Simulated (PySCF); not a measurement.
CH6O3Si2, SMILES O=C[SiH2][SiH](O)O. Atoms are numbered in the order given.

```xyz
12

O      1.7705     0.5550    -1.2535
C      2.0581     0.0087    -0.2050
Si     0.7482    -1.0199     0.8116
Si    -1.2724    -0.0587     0.1041
O     -1.0388     0.2413    -1.5102
O     -1.4051     1.3109     1.0493
H      3.1142     0.0941     0.1715
H      1.1126    -0.9655     2.2569
H      0.9207    -2.4252     0.3305
H     -2.4981    -0.8939     0.2069
H     -0.1163     0.4867    -1.7184
H     -2.1554     1.8944     0.8781
```
Charge 0, spin multiplicity 1.

Coordinates come from a B3LYP-D3(BJ)/def2-SVP optimisation. The structure was generated by enumeration, and PubChem lists no compound with its InChIKey, so it may never have been made. One conformer was computed; it need not be the lowest.

Two levels are set side by side: PBE/pcSseg-1 (PySCF) and HF/pcSseg-1 (PySCF). GIAO shifts against H2O (¹⁷O), TMS (²⁹Si), TMS (¹H), TMS (¹³C) at the same level; non-relativistic, no solvent, atoms listed together averaged. Differences are taken from unrounded values.

```csv
quantity,HF
δ(¹⁷O) of O1 (ppm),883.7
δ(¹³C) of C2 (ppm),254.3
δ(²⁹Si) of Si3 (ppm),-74.0
δ(²⁹Si) of Si4 (ppm),-16.8
δ(¹H) of H7 (ppm),11.96
δ(¹H) of H10 (ppm),4.82
```

Problem. What does PBE give, and how far is it from HF? (The exact figures need the calculation; the answer reports its results.)

Solution. 
| quantity | PBE | PBE minus HF |
|---|---|---|
| δ(¹⁷O) of O1 (ppm) | 878.6 | -5.1 |
| δ(¹³C) of C2 (ppm) | 258.6 | 4.3 |
| δ(²⁹Si) of Si3 (ppm) | -96.9 | -22.9 |
| δ(²⁹Si) of Si4 (ppm) | -6.0 | 10.8 |
| δ(¹H) of H7 (ppm) | 12.99 | 1.04 |
| δ(¹H) of H10 (ppm) | 5.94 | 1.12 |

Rough cost on one machine, each run with all the roots and properties that it gave: HF against PBE within a factor of 2.
